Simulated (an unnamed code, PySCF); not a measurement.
Complex: AsH3 (SMILES [AsH3]) (first 4 atoms) with CH3Br (SMILES CBr); geometry from B3LYP-D3(BJ)/def2-TZVP.
(charge 0, multiplicity 1):
| atom | x (Å) | y (Å) | z (Å) |
|---|---|---|---|
| As | -0.1620 | 0.1763 | -0.3154 |
| H | -1.2008 | -0.9181 | -0.5151 |
| H | 0.9645 | -0.8307 | -0.1322 |
| H | 0.0980 | 0.2975 | -1.8149 |
| C | -0.9192 | 1.0379 | 3.4766 |
| Br | -0.7589 | -0.9028 | 3.2658 |
| H | -0.7540 | 1.4808 | 2.5005 |
| H | -0.1647 | 1.3525 | 4.1890 |
| H | -1.9182 | 1.2451 | 3.8436 |

Interaction energies are E(AB) − E(A) − E(B) at the monomers' geometry in the complex; basis-set methods are counterpoise corrected. Rows marked so take none.

Rows in LANL2DZ carry no dispersion term and start afresh at each structure. LANL2DZ brings its own core potentials from Na on.

Programs: unnamed code; PySCF for LANL2DZ rows, the dispersion terms. Each number belongs to the level named beside it.

### Question
Estimate the interaction energy that revPBE-D3(BJ)/def2-TZVPPD returns for this input.

### Answer
-2.1 kcal/mol
